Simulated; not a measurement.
Si, cell Si64, held well above this temperature first [in the run: it was liquid; mean temperature 2126 K (target 2110 K); density 2.32 g/cm³; mean pressure -0.7 GPa against a target of 0; one k-point, which a denser mesh shifts by 0.1 GPa in pressure and 0.09 eV/Å in forces].  Bonds are counted up to Si-Si 3.18 Å.

Question: What distribution of Si-Si-Si angles does r2SCAN give?

Answer: mean 99°, standard deviation 32°.
```
angle (°) | p (1/°)
      1.5 |  0.0000
      4.5 |  0.0000
      7.5 |  0.0000
     10.5 |  0.0000
     13.5 |  0.0000
     16.5 |  0.0000
     19.5 |  0.0000
     22.5 |  0.0000
     25.5 |  0.0000
     28.5 |  0.0000
     31.5 |  0.0000
     34.5 |  0.0000
     37.5 |  0.0000
     40.5 | # 0.0003
     43.5 | ##### 0.0020
     46.5 | ############## 0.0051
     49.5 | ####################### 0.0085
     52.5 | ########################### 0.0101
     55.5 | ############################ 0.0104
     58.5 | ########################## 0.0098
     61.5 | ######################### 0.0092
     64.5 | ####################### 0.0085
     67.5 | ###################### 0.0083
     70.5 | ###################### 0.0083
     73.5 | ####################### 0.0086
     76.5 | ######################## 0.0090
     79.5 | ######################### 0.0094
     82.5 | ########################## 0.0097
     85.5 | ########################### 0.0103
     88.5 | ############################# 0.0108
     91.5 | ############################# 0.0107
     94.5 | ############################## 0.0112
     97.5 | ############################## 0.0112
    100.5 | ############################# 0.0107
    103.5 | ############################# 0.0109
    106.5 | ############################# 0.0107
    109.5 | ############################ 0.0103
    112.5 | ########################### 0.0100
    115.5 | ######################### 0.0094
    118.5 | ######################## 0.0089
    121.5 | ######################## 0.0088
    124.5 | ###################### 0.0081
    127.5 | #################### 0.0076
    130.5 | ################### 0.0072
    133.5 | ################## 0.0068
    136.5 | ################# 0.0063
    139.5 | ################ 0.0060
    142.5 | ############### 0.0055
    145.5 | ############### 0.0055
    148.5 | ############# 0.0047
    151.5 | ############ 0.0043
    154.5 | ########### 0.0041
    157.5 | ######### 0.0036
    160.5 | ######### 0.0032
    163.5 | ####### 0.0028
    166.5 | ###### 0.0023
    169.5 | ##### 0.0019
    172.5 | ### 0.0013
    175.5 | ## 0.0008
    178.5 | # 0.0003
```
